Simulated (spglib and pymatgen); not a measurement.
## Ba3Ca in P6₃/mmc

```cif
data_Ba6Ca2
_chemical_formula_sum 'Ba6 Ca2'
_space_group_name_H-M_alt 'P63/mmc'
_space_group_IT_number 194
_space_group_name_Hall '-P 6c 2c'
_cell_length_a 8.90398
_cell_length_b 8.90398
_cell_length_c 7.07319
_cell_angle_alpha 90.000
_cell_angle_beta 90.000
_cell_angle_gamma 120.000
loop_
_atom_site_label
_atom_site_type_symbol
_atom_site_symmetry_multiplicity
_atom_site_Wyckoff_symbol
_atom_site_fract_x
_atom_site_fract_y
_atom_site_fract_z
_atom_site_occupancy
Ba1 Ba 6 h 0.17090 0.34179 0.25000 1
Ca1 Ca 2 d 0.66667 0.33333 0.25000 1
```

Task: Do the factor-group analysis of the Γ-point phonons.

Result: Point group 6/mmm, 8 atoms in the primitive cell, 24 modes. Γ = A1g + A2g + 2B1g + E1g + 3E2g + 2A2u + B1u + B2u + 3E1u + E2u. Acoustic: A2u + E1u. IR active: A2u + 2E1u. Raman active: A1g + E1g + 3E2g. Silent: A2g + 2B1g + B1u + B2u + E2u. (Labels as in phonopy's character tables, standard setting.)

Task: State what symmetry allows for the dielectric, piezoelectric and elastic tensors.

Result: 
| Quantity | Value |
|---|---|
| Point group | 6/mmm |
| Centre of inversion | yes |
| Chiral (Sohncke) group | no |
| Spontaneous polarisation | forbidden |
| Dielectric tensor | 2 independent; non-zero ε11, ε22, ε33 |
| Piezoelectric tensor | all zero |
| Elastic tensor | 5 independent; non-zero C11, C12, C13, C22, C23, C33, C44, C55, C66 |

(Cartesian frame: a along x, b in the xy plane; Voigt indices.)

Structure: Materials Project mp-1183374, relaxed with DFT. (spglib and pymatgen; tolerance 0.01 Å.)
